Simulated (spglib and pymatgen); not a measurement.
# Nd2Bi in I4/mmm

Space group I4/mmm (No. 139); a = b = 4.619 Å, c = 18.147 Å, α = β = γ = 90.00°

```
atom  site  symmetry       x       y       z
----  ----  --------  ------  ------  ------
Nd      4c      mmm.  0.0000  0.5000  0.0000
Nd      4e       4mm  0.0000  0.0000  0.3210
Bi      4e       4mm  0.0000  0.0000  0.1392
```

Question: Generate every atomic position in the conventional cell.

Answer: 12 atoms, in fractional coordinates:

```json
[
 {"atom": "Nd", "x": "0.0000", "y": "0.5000", "z": "0.0000"},
 {"atom": "Nd", "x": "0.0000", "y": "0.5000", "z": "0.5000"},
 {"atom": "Nd", "x": "0.5000", "y": "0.0000", "z": "0.0000"},
 {"atom": "Nd", "x": "0.5000", "y": "0.0000", "z": "0.5000"},
 {"atom": "Nd", "x": "0.0000", "y": "0.0000", "z": "0.3210"},
 {"atom": "Nd", "x": "0.0000", "y": "0.0000", "z": "0.6790"},
 {"atom": "Nd", "x": "0.5000", "y": "0.5000", "z": "0.1790"},
 {"atom": "Nd", "x": "0.5000", "y": "0.5000", "z": "0.8210"},
 {"atom": "Bi", "x": "0.0000", "y": "0.0000", "z": "0.1392"},
 {"atom": "Bi", "x": "0.0000", "y": "0.0000", "z": "0.8608"},
 {"atom": "Bi", "x": "0.5000", "y": "0.5000", "z": "0.3608"},
 {"atom": "Bi", "x": "0.5000", "y": "0.5000", "z": "0.6392"}
]
```

Coordinates from mp-1071453 of the Materials Project (computed, not measured). (spglib and pymatgen; tolerance 0.01 Å.)
